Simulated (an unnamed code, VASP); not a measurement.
# SnGe2 in two plane-wave programs

One calculation is typed for both programs; each brings its own data sets. How far apart do they land? The cell is generated by rule, not measured, and may not be a known phase. The cell is taken from a series of runs on this material, whose earlier steps may have relaxed, scaled, displaced or heated it; both programs get it as it stands.

Program: the unnamed code. Level of theory: plane waves, with VASP 6.6.1 beside it; PBEsol. Results are calculated unless marked as measured.

The structure was built from a prototype and need not be the compound's stable phase.

## (1) Set-up

It takes space group I4_1/amd (No. 141, tetragonal). Conventional cell: a = 8.409 Å, b = 8.409 Å, c = 11.892 Å, α = 90.00°, β = 90.00°, γ = 90.00°. Nearest to Sn lie 4 Ge at 2.58 to 2.60 Å. Ge has 2 Sn at 2.58 to 2.60 Å nearest. Farther neighbours are not listed.

## (2) the unnamed code: single point, PBEsol, pair 1

The unnamed code runs on its default PAW (the set named soft_2) files.

With cell and atoms fixed, the geometry can't cause a difference; cores, projectors, grids and the points listed under the comparison can.

File input.yaml:

```yaml
crystal:
  lattice:
    - [5.9457589544, 5.9457589544, 0.0]
    - [5.9457589544, 0.0, 5.9457589544]
    - [5.9457589544, 0.0, -5.9457589544]
  atoms:
    - { symbol: Sn, position: [0.0127566891, 0.4936216554, 0.4936216554] }
    - { symbol: Sn, position: [-0.0127566891, 0.0063783446, 1.0063783446] }
    - { symbol: Sn, position: [0.4872433109, 0.2563783446, 0.7563783446] }
    - { symbol: Sn, position: [0.5127566891, 0.7436216554, 0.2436216554] }
    - { symbol: Ge, position: [0.2769213416, 0.0935904089, 0.8615393292] }
    - { symbol: Ge, position: [0.2230786584, 0.6564095911, 0.3884606708] }
    - { symbol: Ge, position: [0.7769213416, 0.1115393292, 0.8435904089] }
    - { symbol: Ge, position: [0.7230786584, 0.6384606708, 0.4064095911] }
    - { symbol: Ge, position: [0.2769213416, 0.6294882495, 0.8615393292] }
    - { symbol: Ge, position: [0.2230786584, 0.1205117505, 0.3884606708] }
    - { symbol: Ge, position: [0.7769213416, 0.1115393292, 0.3794882495] }
    - { symbol: Ge, position: [0.7230786584, 0.6384606708, 0.8705117505] }
kpoints:
  mp_grid: { grid: [6, 6, 6] }
hamiltonian:
  xc: pbesol
scf:
  occupations: { method: methfessel_paxton, width: 0.2 }
output:
  forces: true
  stress: true
  eigenvalues: true
```

Launch:

```
> dft run input.yaml --threads 8 --pin off --max-ram 14336MiB --backend cpu --events-out ev --progress --plain --runs-dir out
```

Numbers of over 12 decimals in the logs are rounded to 6 here.

The program printed:

```text
Engine: dft, aarch64-unknown-linux-gnu
Pseudopotentials: kind: paw
Pseudopotential: Sn, paw, valence charge 14, recommended cutoff 420 eV (normal), Sn.paw
Pseudopotential: Ge, paw, valence charge 14, recommended cutoff 420 eV (normal), Ge.paw
Functional definition: PBEsol
  exchange = pbesol_x
  correlation = pbesol_c
Crystal: 12 atoms, lattice volume = 420.390 Å³
Basis set: ecut = 420 eV, 8099 PW (Γ), exchange–correlation on 120×120×120 points (8 copies of the dense FFT grid, shifted against one another)
Bands: 101, of which v1, the nominal top of the filled ones, is band 84 counted from 1 (83 counted from 0)
Symmetry: 16 space group operations
Space group: I41/amd (ITA 141), of the structure as read, at distance tolerance 7.5e-5 Å
k-points: 30 of 216
Non-local potential: Sn, projectors of the file, l = 0: 2, l = 1: 2, l = 2: 2, l = 3: 2
Non-local potential: Ge, projectors of the file, l = 0: 2, l = 1: 2, l = 2: 3, l = 3: 1
PAW form: soft (Blöchl's): semilocal exchange-correlation on the pseudo side does not see the compensation charge
PAW frozen core: Sn, regenerated for the run's functional, and the local potential with it (the file was generated under x = pbe(κ = 0.804, μ = 0.219515), c = pbe(β = 0.066725))
PAW frozen core: Ge, regenerated for the run's functional, and the local potential with it (the file was generated under x = pbe(κ = 0.804, μ = 0.219515), c = pbe(β = 0.066725))
PAW one-centre angular grid: Sn, 590 points (default); XC on 64 Gauss nodes
PAW one-centre angular grid: Ge, 590 points (default); XC on 64 Gauss nodes
Initial density: superposition of atomic densities (neutral atoms: chi_scale 0, normalization atom), corrected by the library's trained network
Initial wavefunctions: pseudopotential atomic-orbital guess
Functional: x = pbesol(κ = 0.804, μ = 0.123457), c = pbesol(β = 0.046)
SCF iter   1: F=—  HF=-57814.007307 eV  |F-HF|=—  |Δ(HF+E_count)|=         —  Δρ=2.01e-3  dr2=1.67e-2  ethr=1.77e-3  ⟨swp⟩=6.3  Hψ=11083  notcnv=0
preconditioner: auto → LDOS  [metal: Δε(μ)=0.002 eV  Ē_g=6.710 eV  σ=0.200 eV  W_gap=0.01  n_scr=88 (ndim 8)  ℏωp=12.5 eV  f_vac=0.062  D(μ)=8.74/eV (n_scr^D=58)  β→1.0]
SCF iter   2: F=—  HF=-57813.997288 eV  |F-HF|=—  |Δ(HF+E_count)|=   1.00e-2  S|Δr|=    0.00e0  Δρ=8.10e-4  dr2=3.67e-3  ethr=9.93e-6  ⟨swp⟩=3.0  Hψ=7380  notcnv=0
SCF iter   3: F=—  HF=-57813.996547 eV  |F-HF|=—  |Δ(HF+E_count)|=   7.41e-4  S|Δr|=    0.00e0  Δρ=4.33e-4  dr2=1.18e-3  ethr=2.19e-6  ⟨swp⟩=2.1  Hψ=5398  notcnv=0
SCF iter   4: F=—  HF=-57813.996188 eV  |F-HF|=—  |Δ(HF+E_count)|=   3.60e-4  S|Δr|=    0.00e0  Δρ=1.61e-4  dr2=1.52e-4  ethr=7.00e-7  ⟨swp⟩=3.0  Hψ=5656  notcnv=0
SCF iter   5: F=—  HF=-57813.996152 eV  |F-HF|=—  |Δ(HF+E_count)|=   3.52e-5  S|Δr|=    0.00e0  Δρ=4.10e-5  dr2=8.94e-6  ethr=9.08e-8  ⟨swp⟩=2.0  Hψ=4189  notcnv=0
SCF iter   6: F=—  HF=-57813.996212 eV  |F-HF|=—  |Δ(HF+E_count)|=   5.97e-5  S|Δr|=    0.00e0  Δρ=1.27e-5  dr2=6.76e-7  ethr=5.32e-9  ⟨swp⟩=2.0  Hψ=5398  notcnv=0
SCF iter   7: F=—  HF=-57813.996212 eV  |F-HF|=—  |Δ(HF+E_count)|=   1.80e-7  S|Δr|=    0.00e0  Δρ=9.91e-6  dr2=3.18e-7  ethr=5.95e-11  ⟨swp⟩=10.8  Hψ=15723  notcnv=0
SCF iter   8: F=-57813.996212 eV  HF=-57813.996212 eV  |F-HF|=2.12e-8  |Δ(HF+E_count)|=   2.42e-7  S|Δr|=    0.00e0  Δρ=2.41e-6  dr2=1.80e-8  ethr=5.95e-11  ⟨swp⟩=3.0  Hψ=10497  notcnv=0
SCF 1 converged in 8 iterations: F = -57813.996212 eV  dr2 = 1.80e-8
  greatest PAW one-centre occupation: 0.998 electrons in one spin orbital (limit 2), on the Ge atom at site 5 (counted from 0), in its partial waves of l = 2
SCF converged after 8 iterations
Stability not checked: this state was not tested for a lower state beside it, because cold or Methfessel-Paxton smearing, or corrected tetrahedra, fill the levels in a way that the test cannot read (fill_not_monotonic; see scf.lower_state_search)
Free energy (F): -57813.996212 eV
Harris-Foulkes:  -57813.996212 eV  (|F-HF|=2.12e-8)
Internal energy: -57813.992777 eV  (E = F + TS)
E sigma→0 (E₀):  -57813.995353 eV
Entropy (-TS):   -0.003435 eV (-0.286 meV/atom)
Fermi energy:    4.935235 eV
--- Per-component energies (eV) ---
  E_band       = -2242.798458
  E_kinetic    = 1617.045074
  E_local      = -27371.247092  (includes V_loc(G=0)·N_el)
  E_nonlocal   = 3211.861897
  E_hartree    = 12529.332103
  E_xc         = -2100.856285
  E_vxc        = -883.499347  (∫ρ·V_xc dr)
  E_paw        = -32066.646776  (= ΣΔE_a)
  E_vpaw       = -3875.647454  (= ΣTr[D̂ρ^β])
  E_aug_tail   = 0.002501  (compensation charges beyond the density's cutoff)
  E_ewald      = -13641.967048
  E_core_change = 8.482849  (= ΣΔE_core)
  E_smearing   = -0.003435  (= −TS)
  E_closure    = 0.000000  (closes the sum)
  Σ components = -57813.996212   (vs F -57813.996212, Δ=0.00e0)
--- Forces (eV/Å), atoms counted from 1 ---
  atom   1  Sn     0.00000000     0.46835008     0.00000000
  atom   2  Sn    -0.00000000    -0.46835008     0.00000000
  atom   3  Sn     0.00000000    -0.46835008    -0.00000000
  atom   4  Sn     0.00000000     0.46835008     0.00000000
  atom   5  Ge    -0.45505376     0.69997271    -0.45505376
  atom   6  Ge     0.45505376    -0.69997271     0.45505376
  atom   7  Ge    -0.45505376     0.69997271     0.45505376
  atom   8  Ge     0.45505376    -0.69997271    -0.45505376
  atom   9  Ge     0.45505376     0.69997271     0.45505376
  atom  10  Ge    -0.45505376    -0.69997271    -0.45505376
  atom  11  Ge     0.45505376     0.69997271    -0.45505376
  atom  12  Ge    -0.45505376    -0.69997271     0.45505376
  max |Σ_I F_I| component: 6.66e-16 eV/Å
--- Stress (GPa, compression-positive) ---
       -0.647296       0.000000       0.000000
        0.000000      -0.939181       0.000000
        0.000000       0.000000      -0.647296
  P = ⅓ Tr σ = -0.7446 GPa (-7.446 kbar)
--- Band table (eV; the first three rows and the last of 30) ---
  k-point 0: bands = [... 80 lower, 4.7753, 4.7753, 4.9086, 5.5255, 5.5255, 5.7389, 6.1163, 6.4007, ... 13 higher]
  k-point 1: bands = [... 80 lower, 4.6816, 4.7471, 5.0328, 5.1773, 5.2913, 5.6641, 5.9175, 6.1962, ... 13 higher]
  k-point 2: bands = [... 80 lower, 4.4093, 4.5326, 4.7957, 4.9423, 5.0094, 5.1559, 5.5866, 5.8572, ... 13 higher]
  k-point 29: bands = [... 80 lower, 4.1687, 4.1687, 4.4565, 4.4565, 4.9749, 4.9749, 5.5868, 5.5868, ... 13 higher]
```

It took 21 s on 8 threads of Arm Neoverse N1, shared host; peak memory 2.5 GiB.

The run ends at a pressure of -0.74 GPa, with forces up to 0.95 eV/Å.

## (3) VASP: single point, PBEsol, pair 1

The same cell, functional, mesh and smearing now go to VASP, with its own data sets.

Lines of VASP's logs that name or quote its potential files are left out.

File INCAR:

```
SYSTEM = SnGe2
PREC = Accurate
ENCUT = 500
EDIFF = 1E-06
NELM = 120
ISMEAR = 1
SIGMA = 0.2
LREAL = .FALSE.
ALGO = Normal
GGA = PS
NBANDS = 104
LORBIT = 11
LWAVE = .FALSE.
LCHARG = .FALSE.
ISIF = 2
LASPH = .TRUE.
GGA_COMPAT = .FALSE.
KPAR = 2
```

File POSCAR:

```
SnGe2
1.0
    5.9457589544      5.9457589544      0.0000000000
    5.9457589544      0.0000000000      5.9457589544
    5.9457589544      0.0000000000     -5.9457589544
Sn Ge
4 8
Direct
    0.0127566890      0.4936216554      0.4936216554
    0.9872433108      0.0063783445      0.0063783446
    0.4872433108      0.2563783445      0.7563783446
    0.5127566890      0.7436216554      0.2436216554
    0.2769213415      0.0935904089      0.8615393292
    0.2230786583      0.6564095911      0.3884606708
    0.7769213415      0.1115393292      0.8435904089
    0.7230786583      0.6384606708      0.4064095911
    0.2769213415      0.6294882495      0.8615393292
    0.2230786583      0.1205117505      0.3884606708
    0.7769213415      0.1115393292      0.3794882495
    0.7230786583      0.6384606708      0.8705117505
```

File KPOINTS:

```
Automatic mesh
0
Gamma
6 6 6
0 0 0
```

The projector-augmented-wave data sets are Sn_d and Ge_d (PBE family, release 64).

Launch:

```
> mpirun -np 2 vasp_std
```

The program printed:

```text
[banner, memory and clock lines left out]
running    2 mpi-ranks, on    1 nodes
 distrk:  each k-point on    1 cores,    2 groups
 distr:  one band on    1 cores,    1 groups

 POSCAR found type information on POSCAR SnGe
 POSCAR found :  2 types and      12 ions
|                                                                             |
|               ----> ADVICE to this user running VASP <----                  |
|                                                                             |
|     You enforced a specific xc type in the INCAR file but a different       |
|     [... a line on the potential file left out ...]
|     I HOPE YOU KNOW WHAT YOU ARE DOING!                                     |
|                                                                             |

 LDA part: xc-table for (Slater+PW92), standard interpolation
 POSCAR, INCAR and KPOINTS ok, starting setup
 FFT: planning ... GRIDC
 FFT: planning ... GRID_SOFT
 FFT: planning ... GRID
 WAVECAR not read
 entering main loop
       N       E                     dE             d eps       ncg     rms          rms(c)
DAV:   1     0.219113722895E+04    0.21911E+04   -0.75718E+04  7776   0.333E+03
DAV:   2     0.487737625855E+03   -0.17034E+04   -0.16330E+04  6240   0.104E+03
DAV:   3     0.122459970917E+02   -0.47549E+03   -0.46187E+03  6448   0.283E+02
DAV:   4    -0.414428431886E+02   -0.53689E+02   -0.52092E+02  7136   0.105E+02
DAV:   5    -0.438871555650E+02   -0.24443E+01   -0.24218E+01  6840   0.238E+01    0.667E+00
DAV:   6    -0.435810115977E+02    0.30614E+00   -0.11756E+00  8656   0.483E+00    0.337E+00
DAV:   7    -0.434285583623E+02    0.15245E+00   -0.35089E-01  7608   0.251E+00    0.473E-01
DAV:   8    -0.434311994046E+02   -0.26410E-02   -0.57115E-02  7880   0.971E-01    0.216E-01
DAV:   9    -0.434312593076E+02   -0.59903E-04   -0.39515E-03  7992   0.320E-01    0.108E-01
DAV:  10    -0.434312747548E+02   -0.15447E-04   -0.37166E-04  8232   0.946E-02    0.313E-02
DAV:  11    -0.434312885027E+02   -0.13748E-04   -0.70689E-05  6648   0.452E-02    0.967E-03
DAV:  12    -0.434312906181E+02   -0.21154E-05   -0.61584E-06  5488   0.105E-02    0.396E-03
DAV:  13    -0.434312906458E+02   -0.27674E-07   -0.86151E-07  3864   0.420E-03
   1 F= -.43431291E+02 E0= -.43430129E+02  d E =-.348488E-02
```

OUTCAR, selected parts (step 3):

```text
ion  position               nearest neighbor table
   1  0.013  0.494  0.494-  10 2.58   6 2.58   8 2.60  12 2.60
   2  0.987  0.006  0.006-  11 2.58   7 2.58   9 2.60   5 2.60
   3  0.487  0.256  0.756-   5 2.58   9 2.58   7 2.60  11 2.60
   4  0.513  0.744  0.244-  12 2.58   8 2.58   6 2.60  10 2.60
   5  0.277  0.094  0.862-   3 2.58   2 2.60
   6  0.223  0.656  0.388-   1 2.58   4 2.60
   7  0.777  0.112  0.844-   2 2.58   3 2.60
   8  0.723  0.638  0.406-   4 2.58   1 2.60
   9  0.277  0.629  0.862-   3 2.58   2 2.60
  10  0.223  0.121  0.388-   1 2.58   4 2.60
  11  0.777  0.112  0.379-   2 2.58   3 2.60
  12  0.723  0.638  0.871-   4 2.58   1 2.60

  LATTYP: Found a face centered cubic cell.
 ALAT       =    11.8915179088

 Subroutine GETGRP returns: Found 16 space group operations
 (whereof  4 operations were pure point group operations)

The static configuration has the point symmetry C_2v.
 The point group associated with its full space group is D_4h.

 Found     30 irreducible k-points:

   k-points           NKPTS =     30   k-points in BZ     NKDIM =     30   number of bands    NBANDS=    104

   dimension x,y,z NGX =    64 NGY =   64 NGZ =   64
   dimension x,y,z NGXF=   128 NGYF=  128 NGZF=  128

   ENCUT  =  500.0 eV  36.75 Ry    6.06 a.u.  15.33 15.33 15.33*2*pi/ulx,y,z

   NELECT =     168.0000    total number of electrons

 k-points in reciprocal lattice and weights: Automatic mesh
   0.00000000  0.00000000  0.00000000       0.005
   0.16666667  0.00000000  0.00000000       0.009
   0.16666667  0.16666667  0.16666667       0.019
   0.33333333  0.00000000  0.00000000       0.009
   0.33333333  0.33333333  0.33333333       0.019
   0.50000000  0.00000000  0.00000000       0.005
   0.50000000  0.50000000  0.50000000       0.009
   0.00000000  0.16666667  0.00000000       0.037
   0.33333333  0.16666667  0.00000000       0.037
[...]
-0.33333333  0.33333333  0.16666667       0.074
   0.16666667  0.50000000  0.33333333       0.037

 average (electrostatic) potential at core
       1-104.2314       2-104.2314       3-104.2314       4-104.2314       5 -76.5042
       6 -76.5042       7 -76.5042       8 -76.5042       9 -76.5042      10 -76.5042
      11 -76.5042      12 -76.5042

 E-fermi :   2.6734

 k-point     1 :       0.0000    0.0000    0.0000
  band No.  band energies     occupation
    ...
     79       0.9430      2.00000
     80       1.0416      2.00000
     81       2.5131      1.98106
     82       2.5131      1.98106
     83       2.6461      1.22925
     84       3.2630     -0.00025
     85       3.2630     -0.00025
     86       3.4758     -0.00000
     87       3.8569     -0.00000
     88       4.1405     -0.00000
    ...

 k-point     2 :       0.1667    0.0000    0.0000
  band No.  band energies     occupation
    ...
     78       1.0718      2.00000
     79       1.1411      2.00000
     80       1.2714      2.00000
     81       2.2765      2.01680
     82       2.2765      2.01680
     83       2.9887     -0.04831
     84       2.9887     -0.04831
     85       3.1356     -0.00517
     86       3.1434     -0.00441
     87       3.5359     -0.00000
    ...

 k-point     3 :       0.1667    0.1667    0.1667
  band No.  band energies     occupation
    ...
     78       1.0496      2.00000
     79       1.1758      2.00000
     80       1.2557      2.00000
     81       2.2292      2.00734
     82       2.4321      2.07081
     83       2.8861     -0.06101
     84       2.9561     -0.06255
     85       3.0538     -0.02167
     86       3.1749     -0.00224
     87       3.8048     -0.00000
    ...

  Total       -1.9396045     -2.7054490     -1.9396045      0.0000000     -0.0000000      0.0000000
  in kB       -7.3921687    -10.3109350     -7.3921687      0.0000000     -0.0000000      0.0000000
  external PRESSURE =      -8.3650908 kB  Pullay stress =       0.0000000 kB

  energy-cutoff  :      500.00
  volume of cell :      420.39
      direct lattice vectors                 reciprocal lattice vectors
     5.945758954  5.945758954  0.000000000     0.000000000  0.168187107  0.000000000
     5.945758954  0.000000000  5.945758954     0.084093554 -0.084093554  0.084093554
     5.945758954  0.000000000 -5.945758954     0.084093554 -0.084093554 -0.084093554

 POSITION                                       TOTAL-FORCE (eV/Angst)
 -----------------------------------------------------------------------------------
      5.94576      0.07585      0.00000        -0.000000      0.469069     -0.000000
      5.94576      5.86991     -0.00000         0.000000     -0.469069     -0.000000
      8.91864      2.89703     -2.97288         0.000000     -0.469069      0.000000
      8.91864      3.04873      2.97288        -0.000000      0.469069      0.000000
      7.32548      1.64651     -4.56604        -0.453609      0.700231     -0.453609
      7.53892      1.32637      1.59316         0.453609     -0.700231      0.453609
     10.29836      4.61939     -4.35260        -0.453609      0.700231      0.453609
     10.51180      4.29925      1.37972         0.453609     -0.700231     -0.453609
     10.51180      1.64651     -1.37972         0.453609      0.700231      0.453609
      4.35260      1.32637     -1.59316        -0.453609     -0.700231     -0.453609
      7.53892      4.61939     -1.59316         0.453609      0.700231     -0.453609
     13.27124      4.29925     -1.37972        -0.453609     -0.700231      0.453609
 -----------------------------------------------------------------------------------
    total drift:                                0.000003      0.000002     -0.000003

  FREE ENERGIE OF THE ION-ELECTRON SYSTEM (eV)
  ---------------------------------------------------
  free  energy   TOTEN  =       -43.4312906458 eV

  energy  without entropy=      -43.4278057608  energy(sigma->0) =      -43.43012902

 total charge
# of ion       s       p       d       tot
------------------------------------------
    1        1.207   1.152  10.020  12.379
    2        1.207   1.152  10.020  12.379
    3        1.207   1.152  10.020  12.379
    4        1.207   1.152  10.020  12.379
    5        1.254   0.928   9.980  12.162
    6        1.254   0.928   9.980  12.162
    7        1.254   0.928   9.980  12.162
    8        1.254   0.928   9.980  12.162
    9        1.254   0.928   9.980  12.162
   10        1.254   0.928   9.980  12.162
   11        1.254   0.928   9.980  12.162
   12        1.254   0.928   9.980  12.162
--------------------------------------------------
tot         14.858  12.033 119.922 146.814

[... 3 further parts left out ...]
```

The run ends at a pressure of -0.84 GPa, with forces up to 0.95 eV/Å.

## (4) Comparison

Known differences besides the potentials themselves: the cutoff is 420 eV in the unnamed code and 500 eV in VASP; the unnamed code makes its cores anew for this functional, VASP keeps those of its PBE data sets. Total energies have different zeros and are not compared.

Both answers:

```tsv
quantity	unnamed code	VASP	difference
pressure (GPa)	-0.74	-0.84	+0.09
```

Forces on 7 of the 12 atoms, those with the largest forces and the largest differences (eV/Å; atoms numbered as in POSCAR):

```tsv
atom	unnamed code x, y, z	VASP x, y, z
Ge5	-0.455, 0.700, -0.455	-0.454, 0.700, -0.454
Ge6	0.455, -0.700, 0.455	0.454, -0.700, 0.454
Ge7	-0.455, 0.700, 0.455	-0.454, 0.700, 0.454
Ge8	0.455, -0.700, -0.455	0.454, -0.700, -0.454
Ge9	0.455, 0.700, 0.455	0.454, 0.700, 0.454
Ge11	0.455, 0.700, -0.455	0.454, 0.700, -0.454
Ge12	-0.455, -0.700, 0.455	-0.454, -0.700, 0.454
```

The forces differ by 1.0 meV/Å r.m.s., which is 0.2 % of the r.m.s. force of 0.474 eV/Å (both taken over all components).

(Part 1 of 2 ends here.)

[Lines on the potential files, build, host, timing and source positions are cut from VASP's logs without a mark.]

[Logs are printed without paths, hosts, clocks, repeated set-up lines and the standing remarks that a program may print on its own settings, such as how far it seeks lower states.]

[Hosts, paths, dates, database ids (printed as entryN), source tags and the programs' standing remarks are cut or masked in the printed files.]

[VASP runs that did not converge can be left out without a line of their own.]
